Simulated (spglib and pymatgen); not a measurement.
**VSb₂ in I4/mcm**

```cif
data_Sb8V4
_chemical_formula_sum 'V4 Sb8'
_space_group_name_H-M_alt 'I4/mcm'
_space_group_IT_number 140
_space_group_name_Hall '-I 4 2c'
_cell_length_a 6.56016
_cell_length_b 6.56016
_cell_length_c 5.62854
_cell_angle_alpha 90.000
_cell_angle_beta 90.000
_cell_angle_gamma 90.000
loop_
_atom_site_label
_atom_site_type_symbol
_atom_site_symmetry_multiplicity
_atom_site_Wyckoff_symbol
_atom_site_fract_x
_atom_site_fract_y
_atom_site_fract_z
_atom_site_occupancy
V1 V 4 a 0.00000 0.00000 0.25000 1
Sb1 Sb 8 h 0.15574 0.34426 0.00000 1
```

Question: Decompose the zone-centre vibrations into irreducible representations and say which are IR or Raman active.

Answer: Point group 4/mmm, 6 atoms in the primitive cell, 18 modes. Γ = A1g + 2A2g + B1g + B2g + 2Eg + 2A2u + B1u + 3Eu. Acoustic: A2u + Eu. IR active: A2u + 2Eu. Raman active: A1g + B1g + B2g + 2Eg. Silent: 2A2g + B1u. (Labels as in phonopy's character tables, standard setting.)

Question: Which tensor components does the point group allow?

Answer: 
- Point group = 4/mmm
- Centre of inversion = yes
- Chiral (Sohncke) group = no
- Spontaneous polarisation = forbidden
- Dielectric tensor = 2 independent; non-zero ε11, ε22, ε33
- Piezoelectric tensor = all zero
- Elastic tensor = 6 independent; non-zero C11, C12, C13, C22, C23, C33, C44, C55, C66

(Cartesian frame: a along x, b in the xy plane; Voigt indices.)

The structure is the DFT-relaxed one (GGA, GGA+U or r2SCAN) of Materials Project entry mp-2851. Analysis: spglib and pymatgen, 0.01 Å.
